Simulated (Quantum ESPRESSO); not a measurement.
**Electric field gradients in KI (changed cell)**

```xyz
4
Lattice="2.5378 -4.2978 0.0000 2.5378 4.2978 0.0000 0.0000 0.0000 8.5031" Properties=species:S:1:pos:R:3 pbc="T T T"
K      2.5378     0.0000     4.2515
K      2.5378     0.0000     0.0000
I      2.5378    -2.8875     2.1258
I      2.5378     2.8875     6.3773
```
The cell was made here from a computed Materials Project entry: strained by -2 % along the third axis of the standard frame and by +1 % across it, atoms relaxed (PBE without dispersion, pw.x of a modified build of Quantum ESPRESSO, symmetry kept). The parent is KI in Cmcm; whether this form has been observed was not checked. Stability against distortions was not tested.

Principal values are ordered |Vxx| ≤ |Vyy| ≤ |Vzz|, η = (Vxx − Vyy)/Vzz, and C_Q = eQVzz/h is given by its size. Cores are frozen. I had no test against all-electron runs. Spin–orbit coupling is left out, a limit on I. Where η passes 0.9 the sign of Vzz means little.

Quadrupole moments taken as inputs (sizes, barn, from the tables of PySCF and pymatgen): ³⁹K 0.0585, ¹²⁷I 0.696.

### Question
What do the calculations give at each independent site (field gradients by PBE PAW (JTH datasets; density from pw.x of Quantum ESPRESSO, gradients reconstructed from it by a script), 20 Ha, k-mesh 5×5×3 through Γ)?

### Answer
```csv
site,site symmetry,Vzz (a.u.),η_Q,∣C_Q∣ (MHz)
"K (atoms 1, 2)",2/m,under 0.02,–,under 0.27 (³⁹K)
"I (atoms 3, 4)",m2m,-0.105,0.97,17.1 (¹²⁷I)
```
